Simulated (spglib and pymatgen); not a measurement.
Space group Cmcm (No. 63); a = 3.8896 Å, b = 12.7659 Å, c = 4.2041 Å, α = 90.00°, β = 90.00°, γ = 90.00°

```tsv
atom	site	symmetry	x	y	z
Mg	4c	m2m	0.0000	0.4061	0.2500
Au	4c	m2m	0.0000	0.7470	0.2500
Au	4c	m2m	0.0000	0.0743	0.2500
```

**Question.** List all atoms of the conventional cell.

**Answer.** 12 atoms, in fractional coordinates:

| atom | x | y | z |
|---|---|---|---|
| Mg | 0.0000 | 0.4061 | 0.2500 |
| Mg | 0.0000 | 0.5939 | 0.7500 |
| Mg | 0.5000 | 0.0939 | 0.7500 |
| Mg | 0.5000 | 0.9061 | 0.2500 |
| Au | 0.0000 | 0.2530 | 0.7500 |
| Au | 0.0000 | 0.7470 | 0.2500 |
| Au | 0.5000 | 0.2470 | 0.2500 |
| Au | 0.5000 | 0.7530 | 0.7500 |
| Au | 0.0000 | 0.0743 | 0.2500 |
| Au | 0.0000 | 0.9257 | 0.7500 |
| Au | 0.5000 | 0.4257 | 0.7500 |
| Au | 0.5000 | 0.5743 | 0.2500 |

The structure is the DFT-relaxed one (GGA, GGA+U or r2SCAN) of Materials Project entry mp-1185857. Worked out with spglib and pymatgen to 0.01 Å.
